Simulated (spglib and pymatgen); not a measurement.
## GdCo2Ni2B: one structure

Here is the system:

```yaml
crystal:
  lattice:
    - [2.51047, -4.35944, 0.00000]
    - [2.51047, 4.35944, 0.00000]
    - [0.00000, 0.00000, 6.84239]
  atoms:
    - { symbol: Gd, position: [0.00000, 0.00000, 0.00260] }
    - { symbol: Gd, position: [0.00000, 0.00000, 0.49900] }
    - { symbol: Co, position: [0.50000, 0.50000, 0.70660] }
    - { symbol: Co, position: [0.50000, 0.00000, 0.29050] }
    - { symbol: Co, position: [0.00000, 0.50000, 0.29050] }
    - { symbol: Co, position: [0.50000, 0.50000, 0.29290] }
    - { symbol: Ni, position: [0.66420, 0.33580, 0.00140] }
    - { symbol: Ni, position: [0.33580, 0.66420, 0.00140] }
    - { symbol: Ni, position: [0.50000, 0.00000, 0.70920] }
    - { symbol: Ni, position: [0.00000, 0.50000, 0.70920] }
    - { symbol: B, position: [0.66560, 0.33440, 0.49810] }
    - { symbol: B, position: [0.33440, 0.66560, 0.49810] }
```

Q: What is the symmetry of this crystal? Give space group, standard cell and sites.

A: Orthorhombic, point group mm2, Pearson symbol oS24; the primitive cell holds 12 atoms. Sites, in one of the equivalent choices of origin:

Space group Cmm2 (No. 35); a = 5.021 Å, b = 8.719 Å, c = 6.842 Å, α = 90.00°, β = 90.00°, γ = 90.00°

```json
[
 {"atom": "Gd", "site": "2a", "symmetry": "mm2", "x": "0.0000", "y": "0.0000", "z": "0.9974"},
 {"atom": "Gd", "site": "2a", "symmetry": "mm2", "x": "0.0000", "y": "0.0000", "z": "0.5010"},
 {"atom": "Co", "site": "2b", "symmetry": "mm2", "x": "0.0000", "y": "0.5000", "z": "0.2934"},
 {"atom": "Co", "site": "4c", "symmetry": "..2", "x": "0.2500", "y": "0.2500", "z": "0.7095"},
 {"atom": "Co", "site": "2b", "symmetry": "mm2", "x": "0.0000", "y": "0.5000", "z": "0.7071"},
 {"atom": "Ni", "site": "4e", "symmetry": "m..", "x": "0.0000", "y": "0.3358", "z": "0.9986"},
 {"atom": "Ni", "site": "4c", "symmetry": "..2", "x": "0.2500", "y": "0.2500", "z": "0.2908"},
 {"atom": "B", "site": "4e", "symmetry": "m..", "x": "0.0000", "y": "0.3344", "z": "0.5019"}
]
```

The structure is the DFT-relaxed one (GGA, GGA+U or r2SCAN) of Materials Project entry mp-1225353. Worked out with spglib and pymatgen to 0.01 Å.
